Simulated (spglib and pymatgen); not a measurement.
Simulated powder pattern, Fe Kα, λ = 1.93735 Å (kinematic, ideal powder, no thermal factors, no anomalous dispersion; the 14 strongest lines at most, above 1 %, up to 2θ = 90°):

```tsv
2θ (°)	I/Imax (%)
26.87	20
31.12	18
33.62	19
41.57	50
43.39	38
46.47	100
47.46	25
49.10	62
59.41	9.9
70.68	24
75.86	24
77.63	23
79.23	18
87.09	8.1
```

Problem. Which structure gives this pattern?
(A) Zr3V3C, Fd-3m, origin choice 1 (No. 227), a = b = c = 12.2526 Å, α = β = γ = 90.00°
(B) Zr5Al3C, P6₃/mcm (No. 193), a = b = 8.3385 Å, c = 5.6245 Å, α = β = 90.00°, γ = 120.00°
(C) Zr5AlPb3, P6₃/mcm (No. 193), a = b = 8.8223 Å, c = 5.9561 Å, α = β = 90.00°, γ = 120.00°
(D) Zr5AlSn3, P6₃/mcm (No. 193), a = b = 8.7126 Å, c = 5.8990 Å, α = β = 90.00°, γ = 120.00°

Solution. B, Zr5Al3C, P6₃/mcm (No. 193), a = b = 8.3385 Å, c = 5.6245 Å, α = β = 90.00°, γ = 120.00°

Other candidates: Zr3V3C, DFT-relaxed, Materials Project mp-505573; Zr5AlPb3, DFT-relaxed, Materials Project mp-1106219; Zr5AlSn3, DFT-relaxed, Materials Project mp-510321.

Coordinates from mp-972176 of the Materials Project (computed, not measured). Worked out with spglib and pymatgen to 0.01 Å.
